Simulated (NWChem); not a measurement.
System: CClF2NOSi; SMILES O=C=N[Si](F)(F)Cl

```xyz
7

O      0.3426    -3.4595     0.0000
C      0.1104    -2.3113     0.0000
N     -0.1358    -1.1333     0.0000
Si    -0.3714     0.5275     0.0000
F     -1.2062     0.9491     1.2845
F     -1.2062     0.9491    -1.2845
Cl     1.4036     1.5170     0.0000
```
Atoms are numbered in this order, from 1.

Results from NWChem. Pople sets run with spherical d functions. Structure relaxed at the B3LYP/6-31G* (spherical d) level. B3LYP is NWChem's, with the RPA form of VWN correlation. Atomic charges in e: unrestrained fits to the electrostatic potential beside Mulliken populations; buried atoms are poorly determined by the fit.

For level Hartree-Fock/6-31G*:

| Item | Result |
|---|---|
| Mulliken O1 | -0.47 |
| ESP C2 | 0.82 |
| Mulliken C2 | 0.85 |
| ESP N3 | -0.66 |
| Mulliken N3 | -0.69 |
| ESP Si4 | 1.20 |
| Mulliken Si4 | 1.59 |
| Mulliken F5 | -0.49 |

Estimate the same quantities for level B3LYP/def2-SVP.


| Property | Value |
|---|---|
| Mulliken O1 | -0.10 |
| ESP C2 | 0.65 |
| Mulliken C2 | 0.11 |
| ESP N3 | -0.51 |
| Mulliken N3 | -0.20 |
| ESP Si4 | 0.94 |
| Mulliken Si4 | 0.98 |
| Mulliken F5 | -0.29 |
